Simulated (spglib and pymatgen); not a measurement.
```
CELL_PARAMETERS angstrom
      0.00000     5.15442     5.15442
      5.15442     0.00000     5.15442
      5.15442     5.15442     0.00000
ATOMIC_POSITIONS crystal
  Cd 0.12500 0.12500 0.12500
  Cd 0.62500 0.12500 0.12500
  Cd 0.12500 0.12500 0.62500
  Cd 0.12500 0.62500 0.12500
  Os 0.62500 0.62500 0.62500
  Os 0.12500 0.62500 0.62500
  Os 0.62500 0.62500 0.12500
  Os 0.62500 0.12500 0.62500
  O  0.25000 0.25000 0.25000
  O  0.00000 0.00000 0.00000
  O  0.55764 0.94236 0.55764
  O  0.30764 0.69236 0.69236
  O  0.94236 0.55764 0.94236
  O  0.69236 0.30764 0.30764
  O  0.55764 0.55764 0.94236
  O  0.69236 0.30764 0.69236
  O  0.94236 0.94236 0.55764
  O  0.30764 0.69236 0.30764
  O  0.94236 0.55764 0.55764
  O  0.69236 0.69236 0.30764
  O  0.55764 0.94236 0.94236
  O  0.30764 0.30764 0.69236
```

Problem. Convert this structure to an XYZ file.

Solution. 
```xyz
22
Lattice="0.0000 5.1544 5.1544 5.1544 0.0000 5.1544 5.1544 5.1544 0.0000" Properties=species:S:1:pos:R:3 pbc="T T T"
Cd     1.2886     1.2886     1.2886
Cd     1.2886     3.8658     3.8658
Cd     3.8658     3.8658     1.2886
Cd     3.8658     1.2886     3.8658
Os     6.4430     6.4430     6.4430
Os     6.4430     3.8658     3.8658
Os     3.8658     3.8658     6.4430
Os     3.8658     6.4430     3.8658
O      2.5772     2.5772     2.5772
O      0.0000     0.0000     0.0000
O      7.7316     5.7486     7.7316
O      7.1374     5.1544     5.1544
O      7.7316     9.7146     7.7316
O      3.1714     5.1544     5.1544
O      7.7316     7.7316     5.7486
O      5.1544     7.1374     5.1544
O      7.7316     7.7316     9.7146
O      5.1544     3.1714     5.1544
O      5.7486     7.7316     7.7316
O      5.1544     5.1544     7.1374
O      9.7146     7.7316     7.7316
O      5.1544     5.1544     3.1714
```

Structure: Materials Project mp-5950, relaxed with DFT. By spglib and pymatgen, symprec 0.01 Å.
